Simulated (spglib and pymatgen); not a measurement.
A powder of TbB₂Rh₂C is tetragonal.

Simulated powder pattern, Cu Kα, λ = 1.54184 Å (kinematic, ideal powder, no thermal factors, no anomalous dispersion; the 18 strongest lines at most, above 1 %, up to 2θ = 90°):

```json
[
 {"2θ (°)": "17.18", "I/Imax (%)": "3.3"},
 {"2θ (°)": "24.89", "I/Imax (%)": "37"},
 {"2θ (°)": "34.76", "I/Imax (%)": "30"},
 {"2θ (°)": "35.13", "I/Imax (%)": "23"},
 {"2θ (°)": "37.64", "I/Imax (%)": "100"},
 {"2θ (°)": "47.70", "I/Imax (%)": "27"},
 {"2θ (°)": "50.25", "I/Imax (%)": "7.1"},
 {"2θ (°)": "54.54", "I/Imax (%)": "9.7"},
 {"2θ (°)": "60.36", "I/Imax (%)": "23"},
 {"2θ (°)": "60.60", "I/Imax (%)": "9.3"},
 {"2θ (°)": "64.21", "I/Imax (%)": "21"},
 {"2θ (°)": "68.17", "I/Imax (%)": "2.3"},
 {"2θ (°)": "69.76", "I/Imax (%)": "8.4"},
 {"2θ (°)": "71.79", "I/Imax (%)": "5.0"},
 {"2θ (°)": "73.37", "I/Imax (%)": "3.5"},
 {"2θ (°)": "80.35", "I/Imax (%)": "10"},
 {"2θ (°)": "82.07", "I/Imax (%)": "20"},
 {"2θ (°)": "87.43", "I/Imax (%)": "2.5"}
]
```

Task: Index the lines and give the lattice centring and cell parameters.

Result: Centring I, a = 3.8132 Å, b = 3.8132 Å, c = 10.3239 Å, α = 90.00°, β = 90.00°, γ = 90.00°. Lines: 17.18° (002), 24.89° (101), 34.76° (004), 35.13° (103), 37.64° (112), 47.70° (200), 50.25° (105), 54.54° (211), 60.36° (204), 60.60° (213), 64.21° (116), 68.17° (107), 69.76° (220), 71.79° (215), 73.37° (008), 80.35° (224), 82.07° (312), 87.43° (217). The structure behind the pattern has space group I4/mmm (No. 139); the lines alone need not fix it.

Structure: Materials Project mp-12736, relaxed with DFT. Analysis: spglib and pymatgen, 0.01 Å.
